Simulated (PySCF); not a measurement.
Gas-phase reaction: Al2H6 + 2 Cl ⇌ 2 AlH2Cl + 2 H

Energies from PySCF, thermal terms from the rigid-rotor harmonic-oscillator model, ideal gas at 1 bar. † marks an energy on the PBE0/def2-TZVP geometry and frequencies; other levels use their own. CCSD(T) freezes the core. 6-31G* has spherical d functions here. Open shells (unrestricted): Cl (multiplicity 2, electronic degeneracy 6), H (multiplicity 2); the rest are closed-shell singlets. Spin-orbit splitting is ignored; it lowers the true energy and changes the entropy of Cl. B3LYP is the form with VWN-RPA correlation. Al2H6, AlH2Cl: computed as isolated molecules; such fragments, hydroxides, amides, oligomers or adducts are transient or little studied in the gas. CCSD(T) isn't extrapolated to the basis-set limit; its ΔH°(298 K) is -124.5 kJ in def2-SVP and -140.5 kJ in def2-TZVPP. The harmonic model lacks anharmonicity and excited electronic states, which grow with temperature; levels with a mode under 35 cm⁻¹ are left out.

ΔH° and ΔS° at 298 K: B3LYP/6-31G* -129 kJ, 125 J/K; CCSD(T)/def2-TZVPP† -140 kJ, 124 J/K; HF/def2-TZVP† -142 kJ, 124 J/K; PBE/def2-TZVP† -179 kJ, 124 J/K; PBE0/def2-TZVP -168 kJ, 124 J/K.

Task: With the heat capacities included, give log10 K (1 bar) at 1000, 1200, 1400, 2000, 2500 K from B3LYP/6-31G*, CCSD(T)/def2-TZVPP†, HF/def2-TZVP†, PBE/def2-TZVP†, PBE0/def2-TZVP.

Result: 
```
T (K)  B3LYP/6-31G*  CCSD(T)/def2-TZVPP†  HF/def2-TZVP†  PBE/def2-TZVP†  PBE0/def2-TZVP
-----  ------------  -------------------  -------------  --------------  --------------
1000           13.5                 14.1           14.1            16.1            15.5
1200           12.4                 12.9           12.9            14.5            14.1
1400           11.6                 12.0           12.1            13.4            13.0
2000           10.1                 10.4           10.4            11.4            11.1
2500            9.4                  9.6            9.6            10.4            10.2
```
